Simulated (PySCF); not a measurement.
Method: PBE-D3(BJ)/def2-TZVP // BP86-D3(BJ)/def2-SVP run with PySCF. Isolated molecules, 0 K electronic values unless said otherwise. One relaxed conformer stands for a flexible species; it need not be the lowest. 

Reference species: [Zr(OH)4] (neutral, multiplicity 1).

```
Property                                Result
-------------------------------------  -------
coordination number                          4
HOMO–LUMO gap                          6.12 eV
charge on the central atom (Mulliken)   1.62 e
```

After one change: the coordination number stays essentially unchanged; the HOMO–LUMO gap increases by 0.39 eV; the charge on the central atom (Mulliken) decreases by 0.28 e.

Task: Which change was made? The new species is one of these.
A. [Ta(=O)(OH)3]
B. [Ti(OH)4]
C. [V(=O)(OH)3]
D. [Mo(=O)2(OH)2]

Result: A, [Ta(=O)(OH)3]
